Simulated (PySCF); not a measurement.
Gas-phase reaction: 2 Si(OH)4 ⇌ SiO(OH)2 + H2SiO + 4 OH

Energies from PySCF, thermal terms from the rigid-rotor harmonic-oscillator model, ideal gas at 1 bar. † marks an energy on the PBE0/def2-TZVP geometry and frequencies; other levels use their own. 6-31G* has spherical d functions here. Open shells (unrestricted): OH (multiplicity 2, electronic degeneracy 4); the rest are closed-shell singlets. Spin-orbit splitting is ignored; it lowers the true energy and changes the entropy of OH. B3LYP is the form with VWN-RPA correlation. SiO(OH)2, H2SiO: computed as isolated molecules; such fragments, hydroxides, amides, oligomers or adducts are transient or little studied in the gas. The harmonic model lacks anharmonicity and excited electronic states, which grow with temperature; levels with a mode under 35 cm⁻¹ are left out. Internal rotation in Si(OH)4, SiO(OH)2 is treated as a harmonic vibration of one conformer, which makes the entropy rough.

```tsv
level	ΔE electronic, kJ	ΔH°(298 K), kJ	ΔS°(298 K), J/K	ΔG°(1800 K), kJ
B3LYP/6-31G*	1835	1772	609	712
B3LYP/def2-TZVP†	1872	1809	604	760
BLYP/def2-TZVP†	1818	1755	604	706
M06-2X/def2-TZVP†	2029	1967	604	918
PBE0/def2-QZVP†	1934	1871	604	822
PBE0/def2-TZVP	1928	1865	604	816
LDA/def2-TZVP†	2253	2191	604	1142
```
ΔH° is lowest at BLYP/def2-TZVP† and highest at LDA/def2-TZVP†. No reference value is set beside these.
